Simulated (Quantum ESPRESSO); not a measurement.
## Quadrupole interaction in TiPbSO2 (changed cell)

```xyz
5
Lattice="3.9724 0.0000 0.0000 0.0000 4.9083 0.0000 0.0000 0.0000 3.9724" Properties=species:S:1:pos:R:3 pbc="T T T"
Ti     1.9862     2.4542     1.9862
Pb     0.0000     0.0000     0.0000
S      1.9862     0.0000     1.9862
O      0.0000     2.4542     1.9862
O      1.9862     2.4542     0.0000
```
The cell was made here from a computed Materials Project entry: one of 3 O replaced by S, cell and atoms relaxed (PBE without dispersion, pw.x of a modified build of Quantum ESPRESSO, symmetry kept). The parent is TiPbO3 in Pm-3m. The swapped cell is a model, not a known phase. Stability against distortions was not tested. The run has no spin polarisation.

Convention: |Vzz| is the largest principal value, η_Q = (Vxx − Vyy)/Vzz, |C_Q| = |eQVzz/h|. Cores are frozen. Against all-electron runs on small test molecules, this scheme's |Vzz| missed by −3 % on S, −2 to +6 % on O. Ti, Pb had no test against all-electron runs. Spin–orbit coupling is left out, a limit on Pb.

Quadrupole moments taken as inputs (sizes, barn, from the tables of PySCF and pymatgen): ⁴⁷Ti 0.302, ³³S 0.0678, ¹⁷O 0.0256.

Problem. What do the calculations give at each independent site (field gradients by the PAW reconstruction of the field gradient on a scalar-relativistic PBE ground state (Quantum ESPRESSO, JTH datasets), 22.5 Ha, k-mesh 6×6×6 through Γ)?

Solution. 
```
site            site symmetry  Vzz (10²¹ V/m²)   η_Q  ∣C_Q∣ (MHz)
--------------  -------------  ---------------  ----  -----------
Ti (atom 1)             4/mmm             9.84  0.00  71.9 (⁴⁷Ti)
Pb (atom 2)             4/mmm            44.58  0.00            –
S (atom 3)              4/mmm             0.36  0.00   0.59 (³³S)
O (atoms 4, 5)            mmm            -3.76  0.80   2.33 (¹⁷O)
```
